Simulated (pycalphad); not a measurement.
Source of the numbers: pycalphad with the COST 507 light-alloy database (1999); pressure 1 atm. These are 1990s assessments: newer ones move some temperatures and phases. The system is extrapolated from its subsystems; higher-order compounds may be missing. Amounts are mole fractions of atoms. Kinetics are ignored, which matters at the lower temperatures.

Problem. Give the equilibrium state of Al-14.26Mg-7.08Fe-3.53Cu (at.%) at 602 °C.

Solution. liquid, fraction 0.702, with 20.3 Mg, 0.01 Fe, 5.0 Cu at.%; AL13FE4, fraction 0.298, with no Mg, 23.7 Fe, no Cu at.%.

Problem. Give the equilibrium state of Al-14.26Mg-7.08Fe-3.53Cu (at.%) at 77 °C.

Solution. TAU, fraction 0.359, with 39.4 Mg, no Fe, 9.8 Cu at.%; fcc, fraction 0.340, with 0.33 Mg, <0.01 Fe, <0.01 Cu at.%; AL13FE4, fraction 0.301, with no Mg, 23.5 Fe, no Cu at.%.

Database names, with the compositions (at.%) that they take in these runs: AL13FE4: Al 76 Fe 24; TAU: Al 51 Mg 39 Cu 8-10. An entry "none" or "no" means that the model of the phase leaves that element out.
